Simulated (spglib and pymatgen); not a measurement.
Fe$_{5}$Si$_{2}$B: one structure

This cell was written in a non-standard basis with a shifted origin.

```yaml
crystal:
  lattice:
    - [0.92399, -8.62166, 0.66562]
    - [9.43656, -7.83248, -0.92909]
    - [-4.33214, 4.12472, 2.62893]
  atoms:
    - { symbol: B, position: [0.27351, 0.20957, 0.14767] }
    - { symbol: B, position: [0.27351, 0.70957, 0.14767] }
    - { symbol: Fe, position: [0.55342, 0.25156, 0.64767] }
    - { symbol: Fe, position: [0.40962, 0.75156, 0.64767] }
    - { symbol: Fe, position: [0.13740, 0.16758, 0.64767] }
    - { symbol: Fe, position: [0.99360, 0.03147, 0.64767] }
    - { symbol: Fe, position: [0.77351, 0.20957, 0.14767] }
    - { symbol: Fe, position: [0.40962, 0.53147, 0.64767] }
    - { symbol: Fe, position: [0.99360, 0.66758, 0.64767] }
    - { symbol: Fe, position: [0.13740, 0.38767, 0.64767] }
    - { symbol: Fe, position: [0.77351, 0.70957, 0.14767] }
    - { symbol: Fe, position: [0.55342, 0.88767, 0.64767] }
    - { symbol: Si, position: [0.43943, 0.12661, 0.64767] }
    - { symbol: Si, position: [0.77351, 0.29253, 0.64767] }
    - { symbol: Si, position: [0.77351, 0.62661, 0.64767] }
    - { symbol: Si, position: [0.10759, 0.79253, 0.64767] }
```

**Question.** Determine the space group and list the independent atoms.

**Answer.** Tetragonal, point group 4/mmm, Pearson symbol tI32; the primitive cell holds 16 atoms. Sites, in one of the equivalent choices of origin:

Space group I4/mcm (No. 140); a = b = 8.6965 Å, c = 4.4168 Å, α = β = γ = 90.00°

```csv
atom,site,symmetry,x,y,z
Fe,16k,m..,0.0719,0.2080,0.0000
Fe,4b,-42m,0.0000,0.5000,0.2500
Si,8h,m.2m,0.3330,0.1670,0.0000
B,4a,422,0.0000,0.0000,0.2500
```

Structure: Materials Project mp-1188610, relaxed with DFT. By spglib and pymatgen, symprec 0.01 Å.
